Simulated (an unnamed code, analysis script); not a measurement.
# BaCo2As2: how near to magnetism

Wanted: E(M), the field that holds each moment, and the spin susceptibility of BaCo2As2.

Main program and level: unnamed code; PBEsol, PAW set soft_1 (files made for PBE).

Most raw output is cut from this account.

## Step 1: The structure

The structure is tetragonal, space group I4/mmm (No. 139). Conventional cell: a = 4.002 Å, b = 4.002 Å, c = 12.391 Å, α = 90.00°, β = 90.00°, γ = 90.00°. Nearest to Ba lie 8 As at 3.43 Å and 8 Co at 3.69 Å. Co has 4 As at 2.31 Å and 4 Co at 2.83 Å and 4 Ba at 3.69 Å nearest. As has 4 Co at 2.31 Å and 4 Ba at 3.43 Å nearest. Farther neighbours are not listed.

Structure file:

```cif
data_structure
_symmetry_space_group_name_H-M 'P 1'
_symmetry_Int_Tables_number 1
_cell_length_a 6.8113
_cell_length_b 6.8113
_cell_length_c 6.8113
_cell_angle_alpha 145.832
_cell_angle_beta 145.832
_cell_angle_gamma 49.096
_cell_volume 99.23
loop_
_atom_site_label
_atom_site_type_symbol
_atom_site_fract_x
_atom_site_fract_y
_atom_site_fract_z
_atom_site_occupancy
Ba1 Ba 0.00000 0.00000 0.00000 1
Co2 Co 0.75000 0.25000 0.50000 1
Co3 Co 0.25000 0.75000 0.50000 1
As4 As 0.65708 0.65708 0.00000 1
As5 As 0.34292 0.34292 0.00000 1
```

The cell comes from the Materials Project, a database of computed structures, and the real compound, where it exists, may take another one.

The cell of this run holds 5 atoms, 2 of them with a starting moment; values «a cell» refer to the cell of the run in question.

## Step 2: Two spin channels first

First a free collinear run, to see which state the typed moments lead to.

Input file input.yaml:

```yaml
crystal:
  lattice:
    - [-2.0009678431, 2.0009678431, 6.1956056272]
    - [2.0009678431, -2.0009678431, 6.1956056272]
    - [2.0009678431, 2.0009678431, -6.1956056272]
  atoms:
    - { symbol: Ba, position: [0.0, 0.0, 0.0] }
    - { symbol: Co, position: [0.75, 0.25, 0.5], spin: 2.0 }
    - { symbol: Co, position: [0.25, 0.75, 0.5], spin: 2.0 }
    - { symbol: As, position: [0.65708188, 0.65708188, 0.0] }
    - { symbol: As, position: [0.34291812, 0.34291812, 0.0] }
magnetization:
  spin_polarized: true
kpoints:
  mp_grid: { grid: [12, 12, 12] }
hamiltonian:
  xc: pbesol
  pseudopotentials: { kind: paw, paw: { folder: soft_1 }, xc_functional: pbe }
scf:
  occupations: { method: fermi_dirac, width: 0.05 }
  max_iter: 120
  convergence: { dr2_threshold: 1.0e-08 }
  lower_state_search: "off"
output:
  write_density: true
  write_potential: true
  elf: true
  volumetric_format: npy
```

Run with:

```
$ dft run input.yaml --threads 1 --pin off --max-ram 2560MiB --backend cpu --events-out ev --progress --plain --runs-dir out
```

It took 8.4 min on 1 thread of Intel Xeon at 2.50GHz (Skylake/Cascade Lake), shared host; peak memory 1.2 GiB.

Spin moment in the atom's sphere by atom:

```
atom  spin moment in the atom's sphere (μB)
 Ba1                                  0.014
 Co2                                  0.530
 Co3                                  0.530
 As4                                  0.000
 As5                                  0.000
```

Tables count atoms from 1; parts of the log count from 0.

The run ends ferromagnetic, with a net moment of 1.10 μB a cell. Only this order was typed.

Spin density in the ac plane of the conventional cell at fractional y = 0.000, with atoms of Ba and Co and As within 0.2 Å of it.

Ten even steps from '0' (0.0 e/Å³) to '9' (1.2 e/Å³), each cell a mean:
```
00000000000000
00000000000000
00000000000000
00000000000000
00000000000000
00000169400000
00000035200000
00000000000000
00000000000000
00000000000000
00000000000000
00000000000000
00000000000000
00000000000000
00000000000000
00000000000000
00000000000000
00000169400000
00000035200000
00000000000000
00000000000000
00000000000000
00000000000000
00000000000000
```
Columns run along a (4.0 Å), rows up along c (12.4 Å), edges of the conventional cell, whose origin can differ from the input's. Atoms in or near the plane, at fractional coordinates: Ba at (0.00, 0.00), Co at (0.50, 0.75), Co at (0.50, 0.25), As at (0.00, 0.66), As at (0.00, 0.34).

Valence density in the ac plane of the conventional cell at fractional y = 0.000, with atoms of Ba and Co and As within 0.2 Å of it. It is the smooth field of the valence electrons, not physical close to the nuclei.

Ten steps, logarithmic in the rise over the least value, from '0' (0 e/Å³) to '9' (34 e/Å³), each cell a mean:
```
23321000001332
32210000000122
00000000000000
00000001000000
00001245420000
00013699842100
32112588742122
97321223211258
97411000011258
32110000000123
10000000000001
00000000000000
00000000000000
11100000000011
64210000001135
98421111111269
75322345421246
11113699842111
00012588741000
00000123210000
00000000000000
11000000000011
33210000001233
22321000002332
```
Columns run along a (4.0 Å), rows up along c (12.4 Å), edges of the conventional cell, whose origin can differ from the input's. Atoms in or near the plane, at fractional coordinates: Ba at (0.00, 0.00), Co at (0.50, 0.75), Co at (0.50, 0.25), As at (0.00, 0.66), As at (0.00, 0.34).

ELF in the ac plane of the conventional cell at fractional y = 0.000, with atoms of Ba and Co and As within 0.2 Å of it. It is the smooth field of the valence electrons, not physical close to the nuclei.

Values, 24 rows by 14 columns, each cell a mean:
```
0.23 0.46 0.79 0.81 0.54 0.18 0.04 0.03 0.07 0.31 0.69 0.84 0.67 0.32
0.80 0.79 0.72 0.50 0.21 0.09 0.08 0.09 0.08 0.12 0.32 0.61 0.76 0.80
0.36 0.31 0.20 0.12 0.11 0.16 0.21 0.22 0.19 0.13 0.10 0.15 0.25 0.34
0.06 0.07 0.10 0.14 0.18 0.21 0.22 0.22 0.22 0.20 0.17 0.12 0.09 0.07
0.16 0.18 0.18 0.17 0.17 0.22 0.28 0.30 0.26 0.19 0.16 0.18 0.18 0.17
0.38 0.38 0.33 0.21 0.21 0.36 0.55 0.62 0.47 0.29 0.18 0.26 0.36 0.38
0.46 0.51 0.53 0.39 0.27 0.33 0.47 0.52 0.41 0.29 0.29 0.47 0.53 0.48
0.16 0.29 0.51 0.58 0.41 0.27 0.24 0.24 0.24 0.31 0.50 0.58 0.43 0.21
0.15 0.29 0.53 0.64 0.56 0.39 0.27 0.24 0.30 0.46 0.61 0.62 0.43 0.20
0.60 0.64 0.69 0.66 0.52 0.34 0.21 0.19 0.25 0.41 0.60 0.68 0.67 0.62
0.69 0.67 0.61 0.46 0.27 0.14 0.07 0.06 0.09 0.18 0.35 0.53 0.64 0.68
0.32 0.30 0.24 0.16 0.09 0.04 0.03 0.03 0.03 0.06 0.11 0.20 0.27 0.32
0.45 0.42 0.35 0.23 0.12 0.06 0.04 0.03 0.04 0.08 0.16 0.28 0.38 0.43
0.73 0.72 0.68 0.57 0.37 0.20 0.11 0.09 0.14 0.26 0.46 0.63 0.70 0.72
0.44 0.54 0.65 0.66 0.56 0.38 0.25 0.23 0.29 0.45 0.62 0.67 0.61 0.49
0.10 0.22 0.49 0.62 0.53 0.35 0.25 0.23 0.28 0.42 0.59 0.60 0.38 0.14
0.26 0.38 0.55 0.53 0.35 0.26 0.29 0.30 0.27 0.28 0.43 0.57 0.48 0.31
0.48 0.50 0.48 0.32 0.25 0.36 0.55 0.62 0.47 0.30 0.25 0.40 0.50 0.49
0.31 0.30 0.26 0.18 0.19 0.32 0.47 0.52 0.41 0.26 0.17 0.22 0.29 0.31
0.12 0.13 0.15 0.17 0.17 0.20 0.23 0.24 0.22 0.18 0.17 0.17 0.15 0.12
0.08 0.08 0.08 0.12 0.17 0.21 0.24 0.24 0.23 0.20 0.14 0.10 0.08 0.08
0.57 0.50 0.36 0.19 0.11 0.12 0.17 0.18 0.15 0.10 0.13 0.26 0.42 0.54
0.71 0.77 0.80 0.64 0.32 0.11 0.06 0.06 0.07 0.16 0.47 0.74 0.81 0.74
0.08 0.29 0.74 0.84 0.60 0.21 0.04 0.03 0.08 0.36 0.75 0.84 0.58 0.15
```
Columns run along a (4.0 Å), rows up along c (12.4 Å), edges of the conventional cell, whose origin can differ from the input's. Atoms in or near the plane, at fractional coordinates: Ba at (0.00, 0.00), Co at (0.50, 0.75), Co at (0.50, 0.25), As at (0.00, 0.66), As at (0.00, 0.34).

## Step 3: The same state on a denser mesh

Levels at the Fermi energy are partly filled, so moments and energy differences can hang on the k-mesh, and the state is solved again on a denser one.

input.yaml, the sections that differ from step 2:

```yaml
crystal:
  lattice:
    - [-2.0009678431, 2.0009678431, 6.1956056272]
    - [2.0009678431, -2.0009678431, 6.1956056272]
    - [2.0009678431, 2.0009678431, -6.1956056272]
  atoms:
    - { symbol: Ba, position: [0.0, 0.0, 0.0] }
    - { symbol: Co, position: [0.75, 0.25, 0.5], spin: 0.53 }
    - { symbol: Co, position: [0.25, 0.75, 0.5], spin: 0.53 }
    - { symbol: As, position: [0.65708188, 0.65708188, 0.0] }
    - { symbol: As, position: [0.34291812, 0.34291812, 0.0] }
kpoints:
  mp_grid: { grid: [14, 14, 14] }
basis:
  ecutwfc: 420.0
checkpoint:
  read: start
  write: ck
  compress: false
  write_wavefunctions: false
  write_every: 100000
# magnetization, hamiltonian, scf: as in step 2
# output: removed
```

Run with:

```
$ dft run input.yaml --threads 2 --pin off --max-ram 5120MiB --backend cpu --events-out ev --progress --plain --runs-dir out
```

Elapsed: 3.1 min, on 2 threads; peak memory 1.5 GiB; 3.8 min of CPU time.

Spin moment in the atom's sphere by atom:

```
atom  spin moment in the atom's sphere (μB)
 Ba1                                  0.014
 Co2                                  0.530
 Co3                                  0.530
 As4                                 -0.001
 As5                                 -0.001
```

The run ends ferromagnetic, with a net moment of 1.1 μB a cell, against 1.10 μB on the first mesh.

## Step 4: The non-magnetic reference

The state without spin is the zero of E(M).

input.yaml, the sections that differ from step 3:

```yaml
crystal:
  lattice:
    - [-2.0009678431, 2.0009678431, 6.1956056272]
    - [2.0009678431, -2.0009678431, 6.1956056272]
    - [2.0009678431, 2.0009678431, -6.1956056272]
  atoms:
    - { symbol: Ba, position: [0.0, 0.0, 0.0] }
    - { symbol: Co, position: [0.75, 0.25, 0.5] }
    - { symbol: Co, position: [0.25, 0.75, 0.5] }
    - { symbol: As, position: [0.65708188, 0.65708188, 0.0] }
    - { symbol: As, position: [0.34291812, 0.34291812, 0.0] }
scf:
  occupations: { method: fermi_dirac, width: 0.05 }
  max_iter: 120
  convergence: { dr2_threshold: 1.0e-08 }
# kpoints, hamiltonian, basis: as in step 3
# magnetization: removed
# checkpoint: removed
```

Run with:

```
$ dft run input.yaml --threads 1 --pin off --max-ram 2560MiB --backend cpu --events-out ev --progress --plain --runs-dir out
```

Wall time 2.5 min (1 thread); peak memory 0.87 GiB.

The free collinear run lies 47.3 meV below it.

## Step 5: Without spin, levels printed

input.yaml, as its differences from that of step 4:

```diff
@@ -22 +22,3 @@
   ecutwfc: 420.0
+output:
+  eigenvalues: true
```

Wall time 2.6 min (1 thread); peak memory 0.91 GiB.

## Step 6: Total moment fixed at 0.333 μB

Two Fermi levels, one a spin, hold the total moment exactly, which reaches states that a free run would leave.

input.yaml, as its differences from that of step 5:

```diff
@@ -7,6 +7,10 @@
     - { symbol: Ba, position: [0.0, 0.0, 0.0] }
-    - { symbol: Co, position: [0.75, 0.25, 0.5] }
-    - { symbol: Co, position: [0.25, 0.75, 0.5] }
+    - { symbol: Co, position: [0.75, 0.25, 0.5], spin: 0.1665 }
+    - { symbol: Co, position: [0.25, 0.75, 0.5], spin: 0.1665 }
     - { symbol: As, position: [0.65708188, 0.65708188, 0.0] }
     - { symbol: As, position: [0.34291812, 0.34291812, 0.0] }
+magnetization:
+  spin_polarized: true
+  initial_magnetization: 0.333
+  spin_locking: { lock_magnetization: hard }
 kpoints:
@@ -20,5 +24,4 @@
   convergence: { dr2_threshold: 1.0e-08 }
+  lower_state_search: "off"
 basis:
   ecutwfc: 420.0
-output:
-  eigenvalues: true
```

Wall time 6.3 min (1 thread); peak memory 1.4 GiB.

The energy is -11.0 meV from the state without spin, and the largest site carries 0.211 μB.

## Step 7: Total moment fixed at 0.667 μB

input.yaml, the sections that differ from step 6:

```yaml
crystal:
  lattice:
    - [-2.0009678431, 2.0009678431, 6.1956056272]
    - [2.0009678431, -2.0009678431, 6.1956056272]
    - [2.0009678431, 2.0009678431, -6.1956056272]
  atoms:
    - { symbol: Ba, position: [0.0, 0.0, 0.0] }
    - { symbol: Co, position: [0.75, 0.25, 0.5], spin: 0.3335 }
    - { symbol: Co, position: [0.25, 0.75, 0.5], spin: 0.3335 }
    - { symbol: As, position: [0.65708188, 0.65708188, 0.0] }
    - { symbol: As, position: [0.34291812, 0.34291812, 0.0] }
magnetization:
  spin_polarized: true
  initial_magnetization: 0.667
  spin_locking: { lock_magnetization: hard }
# kpoints, hamiltonian, scf, basis: as in step 6
```

Elapsed: 5.1 min, on 1 thread; peak memory 1.4 GiB.

The energy is -32.0 meV from the state without spin, and the largest site carries 0.371 μB.

## Step 8: Total moment fixed at 1.667 μB

input.yaml, the sections that differ from step 7:

```yaml
crystal:
  lattice:
    - [-2.0009678431, 2.0009678431, 6.1956056272]
    - [2.0009678431, -2.0009678431, 6.1956056272]
    - [2.0009678431, 2.0009678431, -6.1956056272]
  atoms:
    - { symbol: Ba, position: [0.0, 0.0, 0.0] }
    - { symbol: Co, position: [0.75, 0.25, 0.5], spin: 0.8335 }
    - { symbol: Co, position: [0.25, 0.75, 0.5], spin: 0.8335 }
    - { symbol: As, position: [0.65708188, 0.65708188, 0.0] }
    - { symbol: As, position: [0.34291812, 0.34291812, 0.0] }
magnetization:
  spin_polarized: true
  initial_magnetization: 1.667
  spin_locking: { lock_magnetization: hard }
# kpoints, hamiltonian, scf, basis: as in step 7
```

Wall time 5.5 min (1 thread); peak memory 1.4 GiB.

The energy is -6.41 meV from the state without spin, and the largest site carries 0.720 μB.

## Step 9: Total moment fixed at 3 μB

input.yaml, the sections that differ from step 8:

```yaml
crystal:
  lattice:
    - [-2.0009678431, 2.0009678431, 6.1956056272]
    - [2.0009678431, -2.0009678431, 6.1956056272]
    - [2.0009678431, 2.0009678431, -6.1956056272]
  atoms:
    - { symbol: Ba, position: [0.0, 0.0, 0.0] }
    - { symbol: Co, position: [0.75, 0.25, 0.5], spin: 1.5 }
    - { symbol: Co, position: [0.25, 0.75, 0.5], spin: 1.5 }
    - { symbol: As, position: [0.65708188, 0.65708188, 0.0] }
    - { symbol: As, position: [0.34291812, 0.34291812, 0.0] }
magnetization:
  spin_polarized: true
  initial_magnetization: 3.0
  spin_locking: { lock_magnetization: hard }
# kpoints, hamiltonian, scf, basis: as in step 8
```

Run time: 5.1 min. Hardware: 1 thread; peak memory 1.5 GiB.

The energy is 368 meV from the state without spin, and the largest site carries 1.18 μB.

The other 5 runs of this kind were made alike; their results stand in the table below.

## Step 10: No field, tight threshold

A field gives a second route to the same curve. A thousand tesla shift each spin by 58 meV, and the threshold is tightened so that small induced moments are resolved.

input.yaml, the sections that differ from step 9:

```yaml
crystal:
  lattice:
    - [-2.0009678431, 2.0009678431, 6.1956056272]
    - [2.0009678431, -2.0009678431, 6.1956056272]
    - [2.0009678431, 2.0009678431, -6.1956056272]
  atoms:
    - { symbol: Ba, position: [0.0, 0.0, 0.0] }
    - { symbol: Co, position: [0.75, 0.25, 0.5], spin: 0.53 }
    - { symbol: Co, position: [0.25, 0.75, 0.5], spin: 0.53 }
    - { symbol: As, position: [0.65708188, 0.65708188, 0.0] }
    - { symbol: As, position: [0.34291812, 0.34291812, 0.0] }
magnetization:
  spin_polarized: true
scf:
  occupations: { method: fermi_dirac, width: 0.05 }
  max_iter: 120
  convergence: { dr2_threshold: 1.0e-10 }
  lower_state_search: "off"
# kpoints, hamiltonian, basis: as in step 9
```

Wall time 6.8 min (1 thread); peak memory 1.4 GiB.

The net moment is 1.1 μB a cell.

## Step 11: Field of 1500 T

input.yaml, as its differences from that of step 10:

```diff
@@ -13,2 +13,3 @@
   spin_polarized: true
+  magnetic_field: 1500.0
 kpoints:
```

Run time: 6.9 min. Hardware: 1 thread; peak memory 1.4 GiB.

The net moment is 1.44 μB a cell.

The other 2 runs of this kind were made alike; their results stand in the table below.

## Step 12: The curves

Energy less the state without spin against total moment:

```
total moment (μB/cell)  energy less the state without spin (meV/cell)
                  0.00                                              0
                  0.33                                          -11.0
                  0.67                                          -32.0
                  1.00                                          -46.3
                  1.33                                          -40.9
                  1.67                                          -6.41
                  2.00                                           56.2
                  2.33                                            141
                  2.67                                            246
                  3.00                                            368
```

The field that holds a moment is half the difference of the two Fermi levels over μB.

Table of field that holds the moment by total moment:

```
total moment (μB/cell)  field that holds the moment (T)
                  0.33                             -995
                  0.67                            -1033
                  1.00                             -335
                  1.33                              977
                  1.67                             2575
                  2.00                             3871
                  2.33                             4915
                  2.67                             5886
                  3.00                             6775
```

Site moments:

```
total (μB)  Ba no. 1 (μB)  Co no. 2 (μB)  Co no. 3 (μB)  As no. 4 (μB)  As no. 5 (μB)
     0.333        -0.0143         0.2113         0.2113        -0.0051        -0.0051
     0.667        -0.0096         0.3715         0.3715        -0.0053        -0.0053
         1         0.0075         0.4968         0.4968        -0.0021        -0.0021
     1.333         0.0279         0.6074         0.6074         0.0036         0.0036
     1.667         0.0446         0.7196         0.7196          0.011          0.011
         2         0.0582         0.8361         0.8361         0.0186         0.0186
     2.333         0.0712         0.9533         0.9533         0.0263         0.0263
     2.667         0.0849          1.068          1.068         0.0349         0.0349
         3         0.0984          1.181          1.181         0.0448         0.0448
```

Total moment against field:

```
field (T)  total moment (μB/cell)
        0                    1.10
      300                    1.18
      600                    1.25
     1500                    1.44
```

Three Landau terms miss the curve as a whole or at its small-moment end, and no Stoner analysis is made here.

## Step 13: Outcome

```
state of the free run                              : ferromagnetic
net moment of the free run                         : 1.1 μB
energy of the free run from the state without spin : -47.3 meV a cell
lowest of the fixed moments tried                  : M = 1 μB, -46.3 meV
dM/dB between 0 and 300 T                          : 0.262 μB a cell per 1000 T
```

At this level the system is magnetic: the free run keeps 0.530 μB on the largest site. No other order was typed. Semilocal functionals tend to overstate moments this weak, since they lack spin fluctuations. Among the fixed moments, E(M) falls 46.3 meV below the state without spin and is lowest near 1 μB on this grid. The field acts on spins alone. The 13 fixed-moment and field runs took 74 min of wall time, added up. Energies are free energies at a smearing of 0.05 eV, and with partly filled levels differences shift, at times strongly, as the smearing goes to zero. In doubt: the program's search for lower states was switched off, so a lower magnetic state than those reached may exist.

[Logs and program files are shortened in this print: banners, set-up blocks, solver, clock and traceback lines can be left out without a mark of their own.]

[Logs are printed without paths, hosts, clocks, repeated set-up lines and the standing remarks that a program may print on its own settings, such as how far it seeks lower states.]

[Hosts, paths, dates, database ids (printed as entryN), source tags and the programs' standing remarks are cut or masked in the printed files.]
